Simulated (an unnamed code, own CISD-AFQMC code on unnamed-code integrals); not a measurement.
CH2O, SMILES `[CH]O` (lower singlet; H–C–O–H torsion 0°) (charge 0, multiplicity 1). This singlet lies 0.95 eV below the relaxed triplet at the level composite: frozen-core CCSD(T) with HF/cc-pVQZ and the correlation energy extrapolated as X^-3 from cc-pVTZ and cc-pVQZ, plus phaseless AFQMC minus CCSD(T) in cc-pVTZ // PBE0-D3(BJ)/def2-TZVP (unnamed code).

Z-matrix (Å, degrees):
```
O
H 1 0.9746
C 1 1.2987 2 115.85
H 3 1.1224 1 107.31 2 0.00
```
Charge 0, multiplicity 1.

Frozen-core energies in cc-pVDZ from the unnamed code at a geometry from PBE0-D3(BJ)/def2-TZVP; the HF reference has <S^2> = 0.00 (restricted, and unstable towards unrestricted orbitals) and the T1 diagnostic is 0.019.

```tsv
level	energy (Ha)	difference from CCSDTQ (mHa)
HF	-113.79201	337.13
MP2	-114.09527	33.88
CCSD	-114.11867	10.48
CCSD(T)	-114.12771	1.43
CCSDT	-114.12838	0.76
CCSDT(Q)	-114.12923	-0.08
phaseless AFQMC, CISD trial (own CISD-AFQMC code on the unnamed code integrals; ±0.36 mHa)	-114.12966	-0.52
CCSDTQ	-114.12915	0.00
```
